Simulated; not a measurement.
Several settings converged on Ba2NF (R3m, 4 atoms in the cell)

```yaml
crystal:
  lattice:
    - [2.00479, 1.15746, 6.65508]
    - [-2.00479, 1.15746, 6.65508]
    - [0.00000, -2.31493, 6.65508]
  atoms:
    - { symbol: Ba, position: [0.76014, 0.76014, 0.76014] }
    - { symbol: Ba, position: [0.24236, 0.24236, 0.24236] }
    - { symbol: N, position: [0.50000, 0.50000, 0.50000] }
    - { symbol: F, position: [0.00000, 0.00000, 0.00000] }
```

Base method: PBEsol, default PAW files made with PBE (plane waves).

Base settings: basis.ecutwfc = 420 eV; kpoints.mp_grid.grid = 7 7 7; hamiltonian.xc = pbesol; hamiltonian.pseudopotentials = {kind: paw} (the program's default PAW files); scf.occupations.method = fermi_dirac; scf.occupations.width = 0.01 eV.

The count of work is k-points × plane waves × bands × iterations; it is no time. Core times come from one kind of shared machine, to one figure; runs under 30 s give none.

**The cutoff for other potential files**

Level: DFT, PBEsol, plane waves, harder PAW files (source: dft) made with PBE.

In this ladder: hamiltonian.pseudopotentials = {kind: paw, source: dft}.

The second cell is the first with its lattice scaled by 0.98.

The mesh stays at the base's, so the ladder's end is converged at best in this setting alone.

The first pressure column holds the program's estimate of the finite-basis (Pulay) stress, which hides part of the cutoff error; the other is without it.

Only quantities that move along the ladder and can be compared are tabulated.

```csv
basis.ecutwfc,free energy less the last step's (meV/atom),energy of the compressed cell less the first (meV/atom),pressure (GPa),pressure without the Pulay estimate (GPa),count of work / last,core time / last (rough)
470 eV,903.67,0.27,-1.63,-25.84,0.12,–
580 eV,220.13,-0.52,-1.82,-9.71,0.16,–
735 eV,23.62,-1.22,-1.84,-3.09,0.23,–
890 eV,1.68,-1.10,-1.83,-1.96,0.30,–
1050 eV,0.20,-1.09,-1.83,-1.84,0.39,0.3
1260 eV,0.09,-1.09,-1.83,-1.83,0.47,0.2
1575 eV,0.04,-1.09,-1.83,-1.83,0.65,0.6
2100 eV,0.00,-1.09,-1.83,-1.83,1.0,1
```

Coarsest basis.ecutwfc that holds the free energy within 0.5 meV/atom of the last step, with all finer ones: 1050 eV, at 0.39 of the last step's count of work and about 0.3 of the last step's time; the step before is off by 1.7 meV/atom.

Coarsest basis.ecutwfc that holds the energy of the compressed cell less the first within 1 meV/atom of the last step, with all finer ones: 580 eV, at 0.16 of the last step's count of work; the step before is off by 1.4 meV/atom.

Coarsest basis.ecutwfc that holds the pressure without the Pulay estimate within 0.1 GPa of the last step, with all finer ones: 1050 eV, at 0.39 of the last step's count of work and about 0.3 of the last step's time; the step before is off by 0.12 GPa.

The energy difference between the two cells stays within 1 meV/atom of the last step's from 580 eV on, the total only from 1050 eV on: much of the error is common to both cells and cancels.

At the lowest cutoff the pressure without the Pulay estimate lies 24.0 GPa under the last step's, the usual sign of Pulay stress in an incomplete plane-wave basis.

**The density cutoff**

The mesh stays at the base's, so the ladder's end is converged at best in this setting alone.

Only quantities that move along the ladder and can be compared are tabulated.

| basis.ecutrho_ratio | free energy less the last step's (meV/atom) | pressure (GPa) |
|---|---|---|
| 2 | -1.42 | -1.67 |
| 3 | 0.05 | -1.83 |
| 4 | 0.00 | -1.83 |
| 5 | 0.00 | -1.83 |
| 6 | 0.00 | -1.83 |
| 8 | 0.00 | -1.83 |
| 10 | 0.00 | -1.83 |
| 12 | 0.00 | -1.83 |
| 16 | 0.00 | -1.83 |

Coarsest basis.ecutrho_ratio that holds the pressure within 0.1 GPa of the last step, with all finer ones: 3; the step before is off by 0.16 GPa.

Coarsest basis.ecutrho_ratio that holds the free energy within 0.5 meV/atom of the last step, with all finer ones: 3; the step before is off by 1.4 meV/atom.

**The relaxed cell against the cutoff**

On Ba₂NF (R-3m, 4 atoms in the cell): atoms on their sites.

In this ladder: relax = cell and atoms.

The mesh stays at the base's, so the ladder's end is converged at best in this setting alone.

Only quantities that move along the ladder and can be compared are tabulated.

```csv
basis.ecutwfc,relaxed volume (Å³/atom),relaxation steps,core time / last (rough)
210 eV,22.284,33,0.7
250 eV,22.302,22,0.4
295 eV,22.262,15,0.5
355 eV,22.260,12,0.4
420 eV,22.273,9,0.4
505 eV,22.273,7,0.5
630 eV,22.274,7,0.6
840 eV,22.274,7,1
```

Coarsest basis.ecutwfc that holds the relaxed volume within 0.022 Å³/atom of the last step, with all finer ones: 295 eV; the step before is off by 0.028 Å³/atom.

On the base run: the starting cell comes from a database of computed structures (which also holds hypothetical and non-ambient phases and stackings), without a prior relaxation at this level. Its lattice was rescaled by up to half a per cent. One atom was moved a little off its site on purpose.

Keys are those of the program.
